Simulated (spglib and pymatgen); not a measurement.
DyGaPd2: a form to analyse

```
CELL_PARAMETERS angstrom
      7.32080     0.00000     0.00000
      0.00000     7.08982     0.00000
      0.00000     0.00000     5.57863
ATOMIC_POSITIONS crystal
  Dy 0.97003 0.75000 0.35547
  Dy 0.02997 0.25000 0.64453
  Dy 0.52997 0.25000 0.85547
  Dy 0.47003 0.75000 0.14453
  Ga 0.61602 0.75000 0.64322
  Ga 0.38398 0.25000 0.35678
  Ga 0.88398 0.25000 0.14322
  Ga 0.11602 0.75000 0.85678
  Pd 0.81661 0.55159 0.91182
  Pd 0.18339 0.44841 0.08818
  Pd 0.68339 0.44841 0.41182
  Pd 0.31661 0.55159 0.58818
  Pd 0.31661 0.94841 0.58818
  Pd 0.68339 0.05159 0.41182
  Pd 0.18339 0.05159 0.08818
  Pd 0.81661 0.94841 0.91182
```

Write the same structure as an XYZ file.


```xyz
16
Lattice="7.3208 0.0000 0.0000 0.0000 7.0898 0.0000 0.0000 0.0000 5.5786" Properties=species:S:1:pos:R:3 pbc="T T T"
Dy     7.1014     5.3174     1.9830
Dy     0.2194     1.7725     3.5956
Dy     3.8798     1.7725     4.7724
Dy     3.4410     5.3174     0.8063
Ga     4.5098     5.3174     3.5883
Ga     2.8110     1.7725     1.9903
Ga     6.4714     1.7725     0.7990
Ga     0.8494     5.3174     4.7797
Pd     5.9782     3.9107     5.0867
Pd     1.3426     3.1791     0.4919
Pd     5.0030     3.1791     2.2974
Pd     2.3178     3.9107     3.2812
Pd     2.3178     6.7241     3.2812
Pd     5.0030     0.3658     2.2974
Pd     1.3426     0.3658     0.4919
Pd     5.9782     6.7241     5.0867
```

Structure: Materials Project mp-1189769, relaxed with DFT. Analysis: spglib and pymatgen, 0.01 Å.
